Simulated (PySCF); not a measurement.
PySCF input:

```python
from pyscf import gto, scf, dft

mol = gto.M(
    atom='''
    Si    0.21200961   -0.21047600   -0.80242930
    Br   -0.34404896    0.34156021    1.30218135
    O     0.93396683    1.05655018   -1.51651770
    O    -1.13003906   -0.60899833   -1.62497724
    O     1.23063898   -1.47463484   -0.77420802
    H     0.48314151    1.90490365   -1.51695326
    H    -1.71200626   -1.28125784   -1.26120726
    H     2.02590970   -1.41492518   -0.23855282
    ''',
    basis='def2-tzvpd',
    charge=0,
    spin=0,
    verbose=4,
)

mf = scf.RHF(mol).density_fit(auxbasis='def2-universal-jkfit')
mf.conv_tol = 1e-9
mf.max_cycle = 100
mf.max_memory = 1500
mf.kernel()
if not mf.converged:
    mf = mf.newton()
    mf.kernel(mf.make_rdm1())
mf.analyze()
```

Problem. Predict the final energy.

Solution. -3088.03011 Eh (HF/def2-TZVPD).
